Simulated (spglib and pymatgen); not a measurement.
A powder of Mo₃(Se₂S)₂ is trigonal.

Simulated powder pattern, Cu Kα1, λ = 1.54056 Å (kinematic, ideal powder, no thermal factors, no anomalous dispersion; the 18 strongest lines at most, above 1 %, up to 2θ = 90°):

```csv
2θ (°),I/Imax (%)
3.01,100
6.03,5.6
12.08,6.6
31.54,2.1
31.69,1.1
36.63,3.2
38.32,4.1
44.44,1.6
46.77,2.8
56.15,1.5
```

Q: Index the lines and give the lattice centring and cell parameters.

A: Centring P, a = b = 3.273 Å, c = 29.285 Å, α = β = 90.00°, γ = 120.00°. Lines: 3.01° (0001), 6.03° (0002), 12.08° (0004), 31.54° (1 0 -1 0), 31.69° (0 1 -1 1)+(1 0 -1 1), 36.63° (0 1 -1 6)+(1 0 -1 6), 38.32° (1 0 -1 7)+(0 1 -1 7), 44.44° (0 1 -1 10)+(1 0 -1 10), 46.77° (1 0 -1 11)+(0 1 -1 11), 56.15° (1 1 -2 0). The structure behind the pattern has space group P3m1 (No. 156); the lines alone need not fix it.

Structure: Materials Project mp-1025906, relaxed with DFT. Analysis: spglib and pymatgen, 0.01 Å.
